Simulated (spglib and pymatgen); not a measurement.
Space group P-31m (No. 162); a = b = 4.8872 Å, c = 4.5263 Å, α = β = 90.00°, γ = 120.00°

```json
[
 {"atom": "V", "site": "6k", "symmetry": "..m", "x": "0.3378", "y": "0.3378", "z": "0.7554"},
 {"atom": "N", "site": "1a", "symmetry": "-3.m", "x": "0.0000", "y": "0.0000", "z": "0.0000"},
 {"atom": "N", "site": "2d", "symmetry": "3.2", "x": "0.3333", "y": "0.6667", "z": "0.5000"}
]
```

Question: How many optical modes are there at Γ, of which symmetry, and which show in IR and Raman spectra?

Answer: Point group -3m, 9 atoms in the primitive cell, 27 modes. Γ = 2A1g + 2A2g + 4Eg + A1u + 4A2u + 5Eu. Acoustic: A2u + Eu. IR active: 3A2u + 4Eu. Raman active: 2A1g + 4Eg. Silent: 2A2g + A1u. (Labels as in phonopy's character tables, standard setting.)

Question: Can this crystal be polar, piezoelectric or chiral, and how many independent tensor components has it?

Answer: 
- Point group: -3m
- Centre of inversion: yes
- Chiral (Sohncke) group: no
- Spontaneous polarisation: forbidden
- Dielectric tensor: 2 independent; non-zero ε11, ε22, ε33
- Piezoelectric tensor: all zero
- Elastic tensor: 6 independent; non-zero C11, C12, C13, C15, C22, C23, C25, C33, C44, C46, C55, C66

(Cartesian frame: a along x, b in the xy plane; Voigt indices.)

The structure is the DFT-relaxed one (GGA, GGA+U or r2SCAN) of Materials Project entry mp-33090. Analysis: spglib and pymatgen, 0.01 Å.
